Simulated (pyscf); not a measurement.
Routes from H₃C–NH–CH₃ (SMILES CNC) + H• (SMILES [H])

Candidate steps break at most two bonds and form at most two. Each was searched with GFN2-xTB (tblite) first. Single points on ωB97X-D3(BJ)/def2-SVP structures (PySCF, gas phase). Energies: ωB97M-D3(BJ)/def2-TZVP, kcal/mol, from the separated reactants, doublet surface; ΔG‡ with ideal gas, 1 atm, RRHO with modes under 100 cm⁻¹ raised to 100, one conformer, R ln 2 for chiral ones without a mode under 150 cm⁻¹.

```
products                         type   ΔE‡     ΔE  ΔG‡ 298 K  ΔG‡ 900 K  ν‡ (cm⁻¹)
---------------  --------------------  ----  -----  ---------  ---------  ---------
H₃C–N•–CH₃ + H₂  hydrogen abstraction   7.1   -8.0       11.3       25.7      1591i
H₃C–NH₂ + CH₃•      substitution at N  23.6  -18.3       30.2       44.2      1836i
CH₄ + H₃C–NH•       substitution at C  33.4  -24.7       39.5       53.2      1614i
```

Plain bond fissions and candidates not yet searched are not listed, and one of them may be faster. Each barrier is that of the saddle found; lower ones may exist.
